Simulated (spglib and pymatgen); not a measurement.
This cell was written in a non-standard basis with a shifted origin.

```yaml
crystal:
  lattice:
    - [2.47294, 4.28327, 4.00013]
    - [7.41883, -4.28327, 0.00000]
    - [-2.47294, 4.28327, 0.00000]
  atoms:
    - { symbol: Co, position: [0.78367, 0.49405, 0.03305] }
    - { symbol: Co, position: [0.78367, 0.98907, 0.02309] }
    - { symbol: Co, position: [0.28367, 0.82904, 0.03305] }
    - { symbol: Co, position: [0.28367, 0.32406, 0.52807] }
    - { symbol: Co, position: [0.28367, 0.32406, 0.02309] }
    - { symbol: Co, position: [0.78367, 0.49405, 0.52807] }
    - { symbol: Ni, position: [0.28367, 0.82572, 0.52807] }
    - { symbol: Ni, position: [0.78367, 0.99239, 0.52807] }
```

Task: Determine the space group and list the independent atoms.

Result: Hexagonal, point group 6/mmm, Pearson symbol hP8; the primitive cell holds 8 atoms. Sites, in one of the equivalent choices of origin:

Space group P6₃/mmc (No. 194); a = b = 4.946 Å, c = 4.000 Å, α = β = 90.00°, γ = 120.00°

```tsv
atom	site	symmetry	x	y	z
Co	6h	mm2	0.1650	0.3300	0.2500
Ni	2d	-6m2	0.6667	0.3333	0.2500
```

Coordinates from mp-1183837 of the Materials Project (computed, not measured). Worked out with spglib and pymatgen to 0.01 Å.
